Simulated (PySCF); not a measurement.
Gas-phase reaction: SnF3 + C2F5 + I2 → SnI2 + 2 CF4

Computed with PySCF and rigid-rotor harmonic-oscillator thermochemistry at 1 bar. † marks an energy on the PBE0/def2-TZVP geometry and frequencies. MP2 freezes the core. Open shells (unrestricted): SnF3 (multiplicity 2), C2F5 (multiplicity 2); the rest are closed-shell singlets. I, Sn: scalar-relativistic def2 core potential, no spin-orbit coupling. SnF3, C2F5: computed as isolated molecules; such fragments, hydroxides, amides, oligomers or adducts are transient or little studied in the gas. MP2 isn't extrapolated to the basis-set limit.

LDA/def2-TZVP† gives ΔH°(298 K) = -398 kJ.

Task: What do MP2/def2-TZVPP†, BLYP/def2-TZVP†, ωB97M-V/def2-TZVP† give?

Result: MP2/def2-TZVPP†: -384 kJ; BLYP/def2-TZVP†: -295 kJ; ωB97M-V/def2-TZVP†: -349 kJ. For scale, ΔH°(298 K) is -398 kJ at this level, -349 kJ at ωB97M-V/def2-TZVP†, and runs from -459 to -295 kJ over the 16 levels computed.
